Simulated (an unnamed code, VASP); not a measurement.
# HfTeS in two plane-wave programs, part 2 of 2

Aim: how closely do two programs agree when they are given the same cell, functional and k mesh? Of the first pair: The structure shown is the start of the unnamed-code relaxation below; VASP solves that cell, so the two are compared at the walk's first step.

VASP 6.6.1 and the unnamed code.

So far: The structure; the unnamed code: relaxation, PBE; VASP: single point, PBE, start cell, pair 1.

### 3. VASP: single point, PBE, start cell, pair 1 (continued)

Level of this step: PBE; plane waves and PAW (Hf_pv, Te, S) (VASP).

Numbers of over 12 decimals in the logs are rounded to 6 here.

From OUTCAR (step 3):

```text
ion  position               nearest neighbor table
   1  0.000  0.000  0.305-   3 2.49   3 2.49   3 2.49   2 2.89   2 2.89   2 2.89
   2  0.667  0.333  0.369-   1 2.89   1 2.89   1 2.89
   3  0.333  0.667  0.263-   1 2.49   1 2.49   1 2.49

  LATTYP: Found a hexagonal cell.
 ALAT       =     3.7242140000
 C/A-ratio  =     8.1026887821

 Subroutine GETGRP returns: Found  6 space group operations
 (whereof  6 operations were pure point group operations)

The static configuration has the point symmetry C_3v.

 Found     10 irreducible k-points:

   k-points           NKPTS =     10   k-points in BZ     NKDIM =     10   number of bands    NBANDS=     17

   dimension x,y,z NGX =    24 NGY =   24 NGZ =  200
   dimension x,y,z NGXF=    48 NGYF=   48 NGZF=  400

   ENCUT  =  400.0 eV  29.40 Ry    5.42 a.u.   6.07  6.07 49.21*2*pi/ulx,y,z

   NELECT =      22.0000    total number of electrons

 k-points in reciprocal lattice and weights: Automatic mesh
   0.00000000  0.00000000  0.00000000       0.016
   0.12500000  0.00000000  0.00000000       0.094
   0.25000000  0.00000000  0.00000000       0.094
   0.37500000  0.00000000  0.00000000       0.094
   0.50000000  0.00000000  0.00000000       0.047
   0.12500000  0.12500000  0.00000000       0.094
   0.25000000  0.12500000  0.00000000       0.188
   0.37500000  0.12500000  0.00000000       0.188
   0.25000000  0.25000000  0.00000000       0.094
   0.37500000  0.25000000  0.00000000       0.094

 dipolmoment           0.000000      0.000000      0.001386 electrons x Angstroem

 average (electrostatic) potential at core
       1 -45.9008       2 -96.5756       3 -94.5346

 E-fermi :  -2.4508

 k-point     1 :       0.0000    0.0000    0.0000
  band No.  band energies     occupation
    ...
      5     -14.1875      2.00000
      6      -7.7619      2.00000
      7      -6.4047      2.00000
      8      -6.4047      2.00000
      9      -4.7482      2.00000
     10      -2.0971      0.00169
     11      -2.0971      0.00169
     12      -1.6683      0.00000
     13      -1.6683      0.00000
     14      -0.9153      0.00000
    ...

 k-point     2 :       0.1250    0.0000    0.0000
  band No.  band energies     occupation
    ...
      7      -6.7579      2.00000
      8      -6.3517      2.00000
      9      -4.4876      2.00000
     10      -3.4919      2.00000
     11      -2.7629      1.99612
     12      -1.6335      0.00000
     13      -0.9545      0.00000
     14      -0.5310      0.00000
     15       1.0458      0.00000
     16       1.5898      0.00000
    ...

 k-point     3 :       0.2500    0.0000    0.0000
  band No.  band energies     occupation
    ...
      7      -6.9242      2.00000
      8      -6.2640      2.00000
      9      -5.3723      2.00000
     10      -4.2138      2.00000
     11      -3.3160      2.00000
     12      -2.0707      0.00100
     13      -0.4194      0.00000
     14      -0.3507      0.00000
     15       1.2936      0.00000
     16       1.9194      0.00000
    ...

  Total        1.9445633      1.9445634      1.1200859     -0.0000000      0.0000000      0.0000000
  in kB        8.5954572      8.5954576      4.9510602     -0.0000000      0.0000000      0.0000000
  external PRESSURE =       7.3806583 kB  Pullay stress =       0.0000000 kB

  energy-cutoff  :      400.00
  volume of cell :      362.46
      direct lattice vectors                 reciprocal lattice vectors
     3.724214000  0.000000000  0.000000000     0.268513034  0.155026069  0.000000000
    -1.862107000  3.225264000  0.000000000     0.000000000  0.310052138  0.000000000
     0.000000000  0.000000000 30.176147000     0.000000000  0.000000000  0.033138757

 POSITION                                       TOTAL-FORCE (eV/Angst)
 -----------------------------------------------------------------------------------
      0.00000      0.00000      9.20585        -0.000000     -0.000000      0.516301
      1.86211      1.07509     11.13641        -0.000000      0.000000      0.154671
     -0.00000      2.15018      7.94833         0.000000     -0.000000     -0.670972
 -----------------------------------------------------------------------------------
    total drift:                               -0.000000     -0.000000      0.000238

  FREE ENERGIE OF THE ION-ELECTRON SYSTEM (eV)
  ---------------------------------------------------
  free  energy   TOTEN  =       -20.7218601606 eV

  energy  without entropy=      -20.7145313939  energy(sigma->0) =      -20.71819578

 vacuum level on the upper side and lower side of the slab         2.137         2.117

 total charge
# of ion       s       p       d       tot
------------------------------------------
    1        0.310   6.474   1.528   8.311
    2        1.381   2.034   0.036   3.452
    3        1.338   2.455   0.000   3.793
--------------------------------------------------
tot          3.029  10.963   1.564  15.556

[... 3 further parts left out ...]
```

Harder data sets than Hf_pv exist (the GW ones), and pressures, volumes and forces can shift noticeably with them.

### 4. Side by side

Known differences besides the potentials themselves: the unnamed code cuts the interaction across the vacuum, VASP repeats the sheet with a dipole correction (LDIPOL); the data sets hold 48 valence electrons in the unnamed code (on its default PAW (the set named soft_2) files) and 22 in VASP; the cutoff is 420 eV in the unnamed code and 400 eV in VASP. Total energies have different zeros and are not compared.

Forces (eV/Å; atoms numbered as in POSCAR):

| atom | unnamed code x, y, z | VASP x, y, z |
| --- | --- | --- |
| Hf1 | 0.000, 0.000, 0.541 | 0.000, 0.000, 0.516 |
| Te2 | 0.000, 0.000, 0.176 | 0.000, 0.000, 0.155 |
| S3 | 0.000, 0.000, -0.717 | 0.000, 0.000, -0.671 |

The forces differ by 19 meV/Å r.m.s., which is 6.6 % of the r.m.s. force of 0.287 eV/Å (both taken over all components). Where the cell holds vacuum, a pressure given here is an average over it and none of the material.

### 5. The unnamed code: relaxation, PBE

This run makes the geometry at which the two programs are then compared.

The structure compared here is the end of the unnamed-code relaxation.

This is the run of step 2 again, met here at its other cell.

### 6. VASP: single point, PBE, relaxed cell, pair 2

The same cell, functional, mesh and smearing now go to VASP, with its own data sets.

INCAR reads:

```
SYSTEM = HfTeS
PREC = Accurate
ENCUT = 400
EDIFF = 1E-06
NELM = 120
ISMEAR = -1
SIGMA = 0.05
LREAL = .FALSE.
ALGO = Normal
GGA = PE
NBANDS = 17
LASPH = .TRUE.
LORBIT = 11
LWAVE = .FALSE.
LCHARG = .FALSE.
ISIF = 2
LDIPOL = .TRUE.
IDIPOL = 3
DIPOL = 0.5 0.5 0.312
LVHAR = .TRUE.
GGA_COMPAT = .FALSE.
NELMDL = -8
```

POSCAR reads:

```
HfTeS
1.0
    3.8002040190     -0.0000000029      0.0000000000
   -1.9001020070      3.2910732215      0.0000000000
    0.0000000000      0.0000000000     30.1761469914
Hf Te S
1 1 1
Direct
    0.0000000000      0.0000000000      0.3057491930
    0.6666666667      0.3333333333      0.3690161175
    0.3333333333      0.6666666667      0.2627494759
```

KPOINTS reads:

```
Automatic mesh
0
Gamma
8 8 1
0 0 0
```

Potentials, in the order of the species: Hf_pv, Te and S (PBE family, release 64).

On the command line:

```sh
> mpirun -np 1 vasp_std
```

The program printed:

```text
[... set-up lines as in an earlier step ...]
 entering main loop
       N       E                     dE             d eps       ncg     rms          rms(c)
DAV:   1     0.990172015390E+02    0.99017E+02   -0.80001E+03   420   0.733E+02
DAV:   2    -0.955914034647E+01   -0.10858E+03   -0.10479E+03   452   0.150E+02
DAV:   3    -0.219286510594E+02   -0.12370E+02   -0.12302E+02   478   0.514E+01
DAV:   4    -0.221888599217E+02   -0.26021E+00   -0.25961E+00   544   0.896E+00
[...]
DAV:  25    -0.207672491957E+02   -0.25209E-05   -0.42787E-08   355   0.567E-04    0.428E-04
DAV:  26    -0.207672524145E+02   -0.32188E-05   -0.87126E-08   350   0.683E-04    0.227E-04
DAV:  27    -0.207672530331E+02   -0.61864E-06   -0.90704E-09   347   0.309E-04
   1 F= -.20767253E+02 E0= -.20763385E+02  d E =-.773636E-02
```

From OUTCAR (step 6):

```text
  Total       -0.1866956     -0.1866956     -0.1269492      0.0000000     -0.0000000     -0.0000000
  in kB       -0.7925677     -0.7925677     -0.5389301      0.0000000     -0.0000000     -0.0000000
  external PRESSURE =      -0.7080218 kB  Pullay stress =       0.0000000 kB

 POSITION                                       TOTAL-FORCE (eV/Angst)
 -----------------------------------------------------------------------------------
      0.00000      0.00000      9.22633         0.000000     -0.000000     -0.038603
      1.90010      1.09702     11.13548         0.000000      0.000000     -0.017143
      0.00000      2.19405      7.92877        -0.000000     -0.000000      0.055746
 -----------------------------------------------------------------------------------
    total drift:                               -0.000000      0.000000     -0.000110

  FREE ENERGIE OF THE ION-ELECTRON SYSTEM (eV)
  ---------------------------------------------------
  free  energy   TOTEN  =       -20.7672530331 eV

  energy  without entropy=      -20.7595166715  energy(sigma->0) =      -20.76338485

[... 1 part as in an earlier step ...]

[... 2 further parts left out ...]
[key lines of the parts left out:]
E-fermi :  -2.6019
```

### 7. Side by side

What differs besides the data sets and the points named for the pairs above, as far as they apply: the data sets hold 48 valence electrons in the unnamed code (on its default PAW (the set named soft_2) files) and 22 in VASP. Total energies have different zeros and are not compared.

Forces (eV/Å; atoms numbered as in POSCAR):

| atom | unnamed code x, y, z | VASP x, y, z |
| --- | --- | --- |
| Hf1 | 0.000, 0.000, -0.014 | 0.000, 0.000, -0.039 |
| Te2 | 0.000, 0.000, 0.008 | 0.000, 0.000, -0.017 |
| S3 | 0.000, 0.000, 0.007 | 0.000, 0.000, 0.056 |

The forces differ by 20 meV/Å r.m.s., where the r.m.s. force is 0.006 eV/Å in the unnamed code and 0.023 eV/Å in VASP: the atoms lie near their places of rest in the unnamed code, so a percentage would say little (all taken over all components). Where the cell holds vacuum, a pressure given here is an average over it and none of the material.

### 8. Summary of results

| Quantity | Value |
| --- | --- |
| r.m.s. force difference (single point, PBE, start cell, pair 1) | 6.6 % of the r.m.s. force |
| r.m.s. force difference (single point, PBE, relaxed cell, pair 2) | 20 meV/Å |

The r.m.s. force difference is 6.6 % of the r.m.s. force (single point, PBE, start cell, pair 1), beyond the 3 % picked in this series as the mark of a large difference. The data sets hold unlike numbers of valence electrons (48 in the unnamed code and 22 in VASP), so part of the differences may come from the potentials. What causes the difference of the single point, PBE, start cell, pair 1 pair stays open here. What causes the difference of the single point, PBE, relaxed cell, pair 2 pair stays open here. Such differences can come from data sets, numerical settings and the points named under the comparisons, not from the functional's error against experiment.

[Lines on the potential files, build, host, timing and source positions are cut from VASP's logs without a mark.]

[Logs are printed without paths, hosts, clocks, repeated set-up lines and the standing remarks that a program may print on its own settings, such as how far it seeks lower states.]

[Hosts, paths, dates, database ids (printed as entryN), source tags and the programs' standing remarks are cut or masked in the printed files.]

[VASP runs that did not converge can be left out without a line of their own.]
